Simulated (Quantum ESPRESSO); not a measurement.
A self-consistent single point of K3Pd (P1, 4 atoms in the cell) with Quantum ESPRESSO

Method of the run: LDA (PZ), GBRV 1.5 ultrasoft (LDA) pseudopotentials (plane waves; Quantum ESPRESSO).

The input file:

```fortran
&CONTROL
 calculation = 'scf'
 prefix = 'pwscf'
 outdir = './out'
 pseudo_dir = './'
 tprnfor = .true.
 tstress = .true.
/
&SYSTEM
 ibrav = 0
 nat = 4
 ntyp = 2
 ecutwfc = 40
 ecutrho = 320
 occupations = 'smearing'
 smearing = 'marzari-vanderbilt'
 degauss = 0.0073499
/
&ELECTRONS
 conv_thr = 1.0e-11
 mixing_beta = 0.3
/
ATOMIC_SPECIES
K     39.0983  k_lda_v1.4.uspp.F.UPF
Pd   106.4200  pd_lda_v1.4.uspp.F.UPF
ATOMIC_POSITIONS {crystal}
K     0.5027030000    0.4963050000   -0.0076150000
K    -0.0070170000    0.4865910000    0.5149060000
K     0.4820990000    0.0103110000    0.4705460000
Pd    0.0222150000    0.0067930000    0.0221640000
K_POINTS {automatic}
4 4 4  1 1 1
CELL_PARAMETERS {angstrom}
   5.4450100000     0.0000000000     0.0000000000
   0.0000000000     5.4450100000     0.0000000000
   0.0000000000     0.0000000000     5.4450100000
```

Log, with long lists cut:

```
     G-vector sticks info
     --------------------
     sticks:   dense  smooth     PW     G-vecs:    dense   smooth      PW
     Sum        2709    1353    377               105591    37385    5575

     bravais-lattice index     =            0
     lattice parameter (alat)  =      10.2896  a.u.
     unit-cell volume          =    1089.4132 (a.u.)^3
     number of atoms/cell      =            4
     number of atomic types    =            2
     number of electrons       =        43.00
     number of Kohn-Sham states=           26
     kinetic-energy cutoff     =      40.0000  Ry
     charge density cutoff     =     320.0000  Ry
     scf convergence threshold =      1.0E-11
     mixing beta               =       0.3000
     number of iterations used =            8  plain     mixing
     Exchange-correlation=  SLA  PZ   NOGX NOGC
                           (   1   1   0   0   0   0   0)

     crystal axes: (cart. coord. in units of alat)
               a(1) = (   1.000000   0.000000   0.000000 )
               a(2) = (   0.000000   1.000000   0.000000 )
               a(3) = (   0.000000   0.000000   1.000000 )

     reciprocal axes: (cart. coord. in units 2 pi/alat)
               b(1) = (  1.000000  0.000000  0.000000 )
               b(2) = (  0.000000  1.000000  0.000000 )
               b(3) = (  0.000000  0.000000  1.000000 )

     ./k_lda_v1.4.uspp.F.UPF
     Pseudo is Ultrasoft + core correction, Zval =  9.0
     Using radial grid of  841 points,  6 beta functions with:
     Q(r) pseudized with  6 coefficients,  rinner =    1.500   1.500   1.500
                                                       1.500   1.500

     ./pd_lda_v1.4.uspp.F.UPF
     Pseudo is Ultrasoft + core correction, Zval = 16.0
     Using radial grid of  887 points,  6 beta functions with:
     Q(r) pseudized with  8 coefficients,  rinner =    1.130   1.130   1.130
                                                       1.130   1.130

     atomic species   valence    mass     pseudopotential
     K                 9.00    39.09830     K ( 1.00)
     Pd               16.00   106.42000     Pd( 1.00)

     No symmetry found

   Cartesian axes

     site n.     atom                  positions (alat units)
         1        K      tau(   1) = (   0.5027030   0.4963050  -0.0076150  )
         2        K      tau(   2) = (  -0.0070170   0.4865910   0.5149060  )
         3        K      tau(   3) = (   0.4820990   0.0103110   0.4705460  )
         4        Pd     tau(   4) = (   0.0222150   0.0067930   0.0221640  )

     number of k points=    32  Marzari-Vanderbilt smearing, width (Ry)=  0.0073
                       cart. coord. in units 2pi/alat
        k(    1) = (   0.1250000   0.1250000   0.1250000), wk =   0.0625000
        k(    2) = (   0.1250000   0.1250000   0.3750000), wk =   0.0625000
        k(    3) = (   0.1250000   0.3750000   0.3750000), wk =   0.0625000
   [... 29 lines left out ...]

     Dense  grid:   105591 G-vectors     FFT dimensions: (  60,  60,  60)

     Smooth grid:    37385 G-vectors     FFT dimensions: (  45,  45,  45)

     Initial potential from superposition of free atoms

     starting charge      40.9916, renormalised to      43.0000

     negative rho (up, down):  7.525E-02 0.000E+00

     Self-consistent Calculation

     iteration #  1     ecut=    40.00 Ry     beta= 0.30
     Davidson diagonalization with overlap
     ethr =  1.00E-02,  avg # of iterations =  5.7

     negative rho (up, down):  7.261E-02 0.000E+00

     total energy              =    -361.39689219 Ry
     estimated scf accuracy    <      20.93905521 Ry

     iteration #  2     ecut=    40.00 Ry     beta= 0.30
     Davidson diagonalization with overlap
     ethr =  1.00E-02,  avg # of iterations =  4.7

     negative rho (up, down):  7.420E-02 0.000E+00

     total energy              =    -370.28831245 Ry
     estimated scf accuracy    <       7.15174681 Ry

     iteration #  3     ecut=    40.00 Ry     beta= 0.30
     Davidson diagonalization with overlap
     ethr =  1.00E-02,  avg # of iterations =  2.0

     negative rho (up, down):  7.541E-02 0.000E+00

     total energy              =    -368.79227468 Ry
     estimated scf accuracy    <       3.01923394 Ry

   [... 20 blocks of this kind left out ...]

     iteration # 24     ecut=    40.00 Ry     beta= 0.30
     Davidson diagonalization with overlap
     ethr =  6.96E-13,  avg # of iterations =  5.3

     negative rho (up, down):  7.296E-02 0.000E+00

     total energy              =    -369.59133670 Ry
     estimated scf accuracy    <          1.5E-11 Ry

     iteration # 25     ecut=    40.00 Ry     beta= 0.30
     Davidson diagonalization with overlap
     ethr =  1.00E-13,  avg # of iterations =  3.2

     negative rho (up, down):  7.296E-02 0.000E+00

     End of self-consistent calculation

          k = 0.1250 0.1250 0.1250 (  4665 PWs)   bands (ev):

   -44.0427 -44.0396 -44.0394 -27.0482 -27.0076 -26.9736 -10.9235 -10.8706
   -10.8514 -10.6537 -10.6436 -10.6141 -10.6042 -10.5688 -10.5654   1.8405
     3.1161   3.1204   3.2196   3.2283   3.2293   4.6015   6.1827   6.2537
     6.7986   7.6955

          k = 0.1250 0.1250 0.3750 (  4657 PWs)   bands (ev):

   -44.0427 -44.0396 -44.0394 -27.0362 -27.0181 -26.9750 -10.9213 -10.8247
   -10.7878 -10.7131 -10.6930 -10.6251 -10.6036 -10.5826 -10.5661   2.5018
     3.1690   3.1766   3.2246   3.2367   3.2877   4.0218   5.7179   6.3762
     6.4897   7.5224

   [... 30 blocks of this kind left out ...]

     the Fermi energy is     4.4237 ev

!    total energy              =    -369.59133670 Ry
     estimated scf accuracy    <          3.7E-12 Ry
     smearing contrib. (-TS)   =      -0.00092602 Ry
     internal energy E=F+TS    =    -369.59041067 Ry

     The total energy is F=E-TS. E is the sum of the following terms:
     one-electron contribution =    -217.45231879 Ry
     hartree contribution      =     118.89956067 Ry
     xc contribution           =     -57.57758165 Ry
     ewald contribution        =    -213.46007090 Ry

     convergence has been achieved in  25 iterations

     negative rho (up, down):  7.296E-02 0.000E+00

     Forces acting on atoms (cartesian axes, Ry/au):

     atom    1 type  1   force =    -0.00150658    0.00175020    0.00208367
     atom    2 type  1   force =     0.00180400    0.00176819   -0.00173916
     atom    3 type  1   force =    -0.00083488   -0.00525814   -0.00079669
     atom    4 type  2   force =     0.00053746    0.00173976    0.00045218

     Total force =     0.007182     Total SCF correction =     0.000002

     negative rho (up, down):  7.296E-02 0.000E+00
          total   stress  (Ry/bohr**3)                   (kbar)     P=      -23.62
  -0.00015888   0.00000002   0.00000334          -23.37        0.00        0.49
   0.00000002  -0.00016469   0.00000103            0.00      -24.23        0.15
   0.00000334   0.00000103  -0.00015804            0.49        0.15      -23.25

   JOB DONE.
```

The run converged in 25 iterations.

The starting cell comes from a database of computed structures (which also holds hypothetical and non-ambient phases and stackings), without a prior relaxation at this level. Its atoms were displaced at random from the sites of space group no. 221. Spin polarisation is off.

Cost on one core of a shared machine: roughly 3 min.
